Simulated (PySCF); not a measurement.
CH₇FN₂Si₂, SMILES N[Si@H]1NC[Si@H]1F.

Geometry optimised at B3LYP-D3(BJ)/def2-SVP. The structure was generated by enumeration; whether it is a known compound was not checked. The values are those of a single conformer.

Two levels are set side by side: PBE/def2-TZVP (PySCF) and CAM-B3LYP/def2-TZVP (PySCF). Same geometry, gas phase. Differences are taken from unrounded values.

```tsv
quantity	PBE
orbital gap (eV)	4.34
highest occupied level (eV)	-5.49
lowest empty level (eV)	-1.15
dipole moment (D)	1.79
mean polarisability (bohr³)	80.7
```

These are the PBE values. What does CAM-B3LYP give? (Estimate from the structure and the level; the computed values follow.)


| quantity | CAM-B3LYP | PBE minus CAM-B3LYP |
|---|---|---|
| orbital gap (eV) | 8.83 | -4.49 |
| highest occupied level (eV) | -8.10 | 2.60 |
| lowest empty level (eV) | 0.74 | -1.89 |
| dipole moment (D) | 1.69 | 0.10 |
| mean polarisability (bohr³) | 75.6 | 5.0 |

PBE's occupied levels lie high since its potential decays too fast outside the molecule; exact exchange lowers them and widens the gap. Loosely held outer electrons make PBE densities more polarisable. Differences between two approximate levels are no errors against the true value.

Rough cost on one machine, each run with all the roots and properties that it gave: CAM-B3LYP against PBE within a factor of 2.
